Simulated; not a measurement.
Trial structure: [Al(Me)2(OSiH3)]+ (intended: bonds 2 Al–C, 1 Al–O, 6 C–H, 3 H–Si, 1 O–Si), torsions set: C2-Al1-C6-H7 = 60 deg, C6-Al1-C2-H3 = 180 deg.

```xyz
14

Al     0.0959     0.4979     0.2855
C      1.6208     1.6566    -0.2740
H      2.1352     1.2579    -1.1545
H      2.3705     1.7526     0.5154
H      1.2932     2.6648    -0.5423
C     -1.1522     0.7759     1.8181
H     -1.6931     1.7215     1.7153
H     -0.6343     0.8050     2.7797
H     -1.8974    -0.0202     1.8992
O     -0.1701    -0.8971    -0.6232
Si    -0.4370    -2.2774    -1.4411
H     -1.6792    -2.8575    -0.9245
H      0.7072    -3.1560    -1.1979
H     -0.5598    -1.9238    -2.8555
```
Charge +1, spin multiplicity 2.

Question: Where does a relaxation with PBE0/def2-TZVP, unrestricted take it?

Answer: After 62 energy evaluations the energy has fallen by 38.41 kJ/mol and the intended bonds are there. The end point (C1): very flat minimum (lowest mode 5i cm⁻¹; its symmetry is not resolved). The set torsions now read 3, 179°.

Final geometry:
```xyz
14

Al     0.1745     0.3790     0.0993
C      1.4427     1.8810    -0.1505
H      2.0216     1.5441    -1.0165
H      2.0541     1.9819     0.7457
H      0.8752     2.7882    -0.3565
C     -0.9879     0.8751     1.7727
H     -0.7043     1.8568     2.1367
H     -0.7099     0.0303     2.4067
H     -1.9676     0.8035     1.2949
O     -0.1250    -1.0384    -0.6589
Si    -0.4512    -2.4902    -1.4201
H     -1.7148    -3.0070    -0.8476
H      0.6818    -3.3981    -1.1410
H     -0.5894    -2.2060    -2.8649
```

At the end point <S²> = 0.76. Bonds are judged by distance (1.2 times the sum of covalent radii, 1.32 for bridging hydrogen, 1.5 where pieces are held stiffly; atoms across a flat four-ring of two O, N, S or halogen bridges, and doubly bridged s-block atoms, are not joined).

The first relaxation and Hessian took around 30 core-minutes (rough).
